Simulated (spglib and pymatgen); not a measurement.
## NaErSe2 structure problem

This cell was written in a non-standard basis with a shifted origin.

```
CELL_PARAMETERS angstrom
     -2.04079    -3.53475     0.00000
     -2.04079     1.17825     6.92058
     -4.08158     0.00000     0.00000
ATOMIC_POSITIONS crystal
  Er 0.88301 0.36021 0.92682
  Na 0.38301 0.86021 0.92682
  Se 0.14002 0.13124 0.41281
  Se 0.62601 0.58919 0.44084
```

### Question
Determine the space group and list the independent atoms.

### Answer
Trigonal, point group -3m, Pearson symbol hR4; the primitive cell holds 4 atoms. Sites, in one of the equivalent choices of origin:

Space group R-3m, hexagonal axes (No. 166); a = b = 4.082 Å, c = 20.762 Å, α = β = 90.00°, γ = 120.00°

```
atom  site  symmetry       x       y       z
----  ----  --------  ------  ------  ------
Na      3b       -3m  0.0000  0.0000  0.5000
Er      3a       -3m  0.0000  0.0000  0.0000
Se      6c        3m  0.0000  0.0000  0.2570
```

Coordinates from mp-8584 of the Materials Project (computed, not measured). By spglib and pymatgen, symprec 0.01 Å.
